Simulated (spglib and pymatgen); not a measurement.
```
LaTiGe3
1.0
    6.29782     0.00000     0.00000
   -3.14891     5.45407     0.00000
    0.00000     0.00000     5.93979
La Ti Ge
2 2 6
Direct
  0.66667   0.33333   0.25000
  0.33333   0.66667   0.75000
  0.00000   0.00000   0.50000
  0.00000   0.00000   0.00000
  0.19767   0.80233   0.25000
  0.80233   0.19767   0.75000
  0.39534   0.19767   0.75000
  0.60466   0.80233   0.25000
  0.19767   0.39534   0.25000
  0.80233   0.60466   0.75000
```

Task: Compute the reciprocal basis b1, b2, b3 (a_i·b_j = 2π δ_ij).

Result: rows in 1/Å:
```
0.9977  0.5760  0.0000
0.0000  1.1520  0.0000
0.0000  0.0000  1.0578
```

Zone volume 1.216 Å⁻³.

Task: How many irreducible k-points remain of a Γ-centred 6×6×6 mesh, with time reversal?

Result: 28 of 216.

Coordinates from mp-20085 of the Materials Project (computed, not measured). (spglib and pymatgen; tolerance 0.01 Å.)
